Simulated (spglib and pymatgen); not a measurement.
Data:

```
MnAg2SnTe4
1.0
   -3.21362     3.21362     6.50047
    3.21362    -3.21362     6.50047
    3.21362     3.21362    -6.50047
Mn Ag Sn Te
1 2 1 4
Direct
  0.00000   0.00000   0.00000
  0.25000   0.75000   0.50000
  0.75000   0.25000   0.50000
  0.50000   0.50000   0.00000
  0.88153   0.36795   0.00000
  0.63205   0.63205   0.51358
  0.36795   0.88153   0.00000
  0.11847   0.11847   0.48642
```

Q: Find the space group, the conventional cell and the occupied Wyckoff positions.

A: Tetragonal, point group -42m, Pearson symbol tI16; the primitive cell holds 8 atoms. Sites, in one of the equivalent choices of origin:

Space group I-42m (No. 121); a = b = 6.4272 Å, c = 13.0009 Å, α = β = γ = 90.00°

| atom | site | symmetry | x | y | z |
|---|---|---|---|---|---|
| Mn | 2a | -42m | 0.0000 | 0.0000 | 0.0000 |
| Ag | 4d | -4.. | 0.0000 | 0.5000 | 0.2500 |
| Sn | 2b | -42m | 0.0000 | 0.0000 | 0.5000 |
| Te | 8i | ..m | 0.2568 | 0.2568 | 0.3753 |

Coordinates from mp-1206045 of the Materials Project (computed, not measured). By spglib and pymatgen, symprec 0.01 Å.
